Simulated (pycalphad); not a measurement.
Computed with pycalphad from the COST 507 light-alloy database (1999), at 1 atm. The data set is of 1999 and partly superseded. Amounts are mole fractions of atoms.

**Question.** Give the equilibrium state of Al-5.18Mn-0.34Fe (at.%) at 650 K.

**Answer.** fcc, fraction 0.614, with 0.01 Mn, <0.01 Fe at.%; AL6MN, fraction 0.386, with 13.4 Mn, 0.88 Fe at.%.

**Question.** Give the equilibrium state of Al-5.18Mn-0.34Fe (at.%) at 950 K.

**Answer.** 
```
T = 950.00 K, P = 101325 Pa, N = 1 mol of atoms
G = -43566 J/mol, H = 19566 J/mol, S = 66.45 J/(mol K)  (SER reference)
chemical potentials (J/mol): Al -39149, Mn -116275, Fe -163057
phase             fraction      x(Al)      x(Mn)      x(Fe)
LIQUID              0.6763     0.9868     0.0128   0.000462
AL6MN               0.3237     0.8571     0.1333     0.0095
```

Database names, with the compositions (at.%) that they take in these runs: AL6MN: Al 86 Mn 13 Fe 1.
